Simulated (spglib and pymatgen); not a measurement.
```
Tb5Se2Cl3O10
1.0
    6.14119    -2.75497     0.00000
    6.14119     2.75497     0.00000
   -0.17141     0.00000     9.90618
Tb Se Cl O
5 2 3 10
Direct
  0.21370   0.21370   0.10320
  0.78630   0.78630   0.89680
  0.90130   0.90130   0.23430
  0.09870   0.09870   0.76570
  0.50000   0.50000   0.00000
  0.40760   0.40760   0.68390
  0.59240   0.59240   0.31610
  0.66340   0.66340   0.64950
  0.33660   0.33660   0.35050
  0.00000   0.00000   0.50000
  0.39000   0.89840   0.94120
  0.61000   0.10160   0.05880
  0.10160   0.61000   0.05880
  0.89840   0.39000   0.94120
  0.79450   0.31690   0.20420
  0.20550   0.68310   0.79580
  0.68310   0.20550   0.79580
  0.31690   0.79450   0.20420
  0.72660   0.72660   0.28410
  0.27340   0.27340   0.71590
```

Question: Give the reciprocal lattice vectors (with 2π) and the volume of the Brillouin zone.

Answer: rows in 1/Å:
```
 0.5116  -1.1403   0.0089
 0.5116   1.1403   0.0089
 0.0000   0.0000   0.6343
```

Zone volume 0.7400 Å⁻³.

Question: How many irreducible k-points remain of a Γ-centred 10×10×6 mesh, with time reversal?

Answer: 172 of 600.

The structure is the DFT-relaxed one (GGA, GGA+U or r2SCAN) of Materials Project entry mp-555909. By spglib and pymatgen, symprec 0.01 Å.
